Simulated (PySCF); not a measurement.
Isomers of C2H2O2. Isolated molecules, 0 K electronic values unless said otherwise. One relaxed conformer stands for each flexible species; it need not be the lowest. Strings in code marks are SMILES.

The LUMO from two functionals at the same geometries (r2SCAN-D4/def2-TZVP), both in PySCF: PBE-D3(BJ)/def2-TZVP and r2SCAN-D4/def2-TZVP. 

| species | r2SCAN-D4/def2-TZVP (eV) |
|---|---|
| `C1(CO1)=O` | -1.02 |
| `O=C=CO` | -2.44 |
| `O=CC=O` (O–C–C–O torsion 180°) | -4.17 |

Task: What does PBE-D3(BJ)/def2-TZVP give for each?

Result: 
- `C1(CO1)=O`: -1.30
- `O=C=CO`: -2.68
- `O=CC=O` (O–C–C–O torsion 180°): -4.30
Over these rows, drawn at random from the members with no instability flagged (it was tested for open shells, ions and some series alone), PBE minus r2SCAN-D4: mean -0.21 eV, from -0.27 eV to -0.12 eV.
